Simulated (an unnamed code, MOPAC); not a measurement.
lead(II) phthalocyanine, neutral singlet in the gas phase. In the def2 sets core potentials replace the inner electrons of Pb.

Z-matrix (Å, degrees):
```
Pb
N 1 2.3972
C 2 1.3775 1 123.29
N 3 1.3348 2 127.94 1 -28.06
C 4 1.3348 3 124.98 2 -7.31
C 2 1.3775 3 109.72 4 173.08
N 6 1.3348 2 127.94 3 -173.08
C 7 1.3348 6 124.98 2 7.31
N 8 1.3775 7 127.94 6 -7.31
C 9 1.3775 8 109.72 7 173.08
N 10 1.3348 9 127.94 8 -173.08
C 11 1.3348 10 124.98 9 7.31
N 12 1.3775 11 127.94 10 -7.30
C 13 1.3775 12 109.72 11 173.08
N 14 1.3348 13 127.94 12 -173.08
C 15 1.3348 14 124.98 13 7.31
N 16 1.3775 15 127.94 14 -7.31
C 16 1.4677 15 123.30 14 167.89
C 18 1.4019 16 132.37 15 3.26
H 19 1.0998 18 120.32 16 1.73
C 19 1.4035 20 121.98 18 179.98
H 21 1.1007 19 119.62 20 0.56
C 21 1.4147 22 119.19 19 179.67
H 23 1.1007 21 119.19 22 0.00
C 23 1.4035 24 119.62 21 179.67
H 25 1.0998 23 121.98 24 -0.56
C 25 1.4019 26 120.32 23 179.98
C 6 1.4677 7 123.30 8 -167.90
C 28 1.4019 6 132.37 7 -3.26
H 29 1.0998 28 120.32 6 -1.73
C 29 1.4035 30 121.98 28 -179.98
H 31 1.1007 29 119.62 30 -0.56
C 31 1.4147 32 119.19 29 -179.68
H 33 1.1007 31 119.19 32 0.00
C 33 1.4035 34 119.62 31 -179.68
H 35 1.0998 33 121.98 34 0.56
C 35 1.4019 36 120.32 33 -179.98
C 10 1.4677 11 123.30 12 -167.90
C 38 1.4019 10 132.37 11 -3.26
H 39 1.0998 38 120.32 10 -1.73
C 39 1.4035 40 121.98 38 -179.98
H 41 1.1007 39 119.62 40 -0.56
C 41 1.4147 42 119.19 39 -179.67
H 43 1.1007 41 119.19 42 0.00
C 43 1.4035 44 119.62 41 -179.68
H 45 1.0998 43 121.98 44 0.56
C 45 1.4019 46 120.32 43 -179.98
C 14 1.4677 15 123.30 16 -167.90
C 48 1.4019 14 132.37 15 -3.27
H 49 1.0998 48 120.32 14 -1.73
C 49 1.4035 50 121.98 48 -179.98
H 51 1.1007 49 119.62 50 -0.56
C 51 1.4147 52 119.19 49 -179.67
H 53 1.1007 51 119.19 52 0.00
C 53 1.4035 54 119.62 51 -179.68
H 55 1.0998 53 121.98 54 0.56
C 55 1.4019 56 120.32 53 -179.98
```
Charge 0, multiplicity 1.

All levels are single points at this geometry (PBE-D3(BJ)/def2-SVP); Pople sets use spherical d functions. Orbital energies aren't observables, and empty levels follow the basis.

AM1 in MOPAC gives HOMO (eV) = -6.69.

Question: Estimate the HOMO (eV) from each of these levels: B3LYP-D3(BJ)/def2-SVP in the unnamed code; PBE-D3(BJ)/def2-SVP in the unnamed code; PBE0-D3(BJ)/def2-SVP in the unnamed code; PM3 in MOPAC; PM6 in MOPAC; PM7 in MOPAC.

Answer: 
```
level                            HOMO (eV)
-------------------------------  ---------
B3LYP-D3(BJ)/def2-SVP in unnamed     -5.12
PBE-D3(BJ)/def2-SVP in unnamed       -4.85
PBE0-D3(BJ)/def2-SVP in unnamed      -5.30
PM3 in MOPAC                         -6.98
PM6 in MOPAC                         -6.89
PM7 in MOPAC                         -6.64
```
